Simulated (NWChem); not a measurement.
|  | SMILES | formula | geometry optimised at |
|---|---|---|---|
| A | C#C[SiH2]C#C | C4H4Si | B3LYP/6-31G* (spherical d) |
| B | F[SiH2][Si@H](F)Cl | Si2H3ClF2 | PBE0/def2-SVP |
| C | CC1=CO[SiH2]1 | C3H6OSi | B3LYP/6-31G* (spherical d) |
| D | C1C([SiH2]F)C1 | C3H7FSi | PBE0/def2-SVP |

Rank by dipole moment, lowest first, as NWChem gives it at B3LYP/pcseg-1. Flexible species stand in one conformer each, which need not be the lowest.

A (0.55 D), C (1.82 D), D (2.21 D), B (2.97 D)
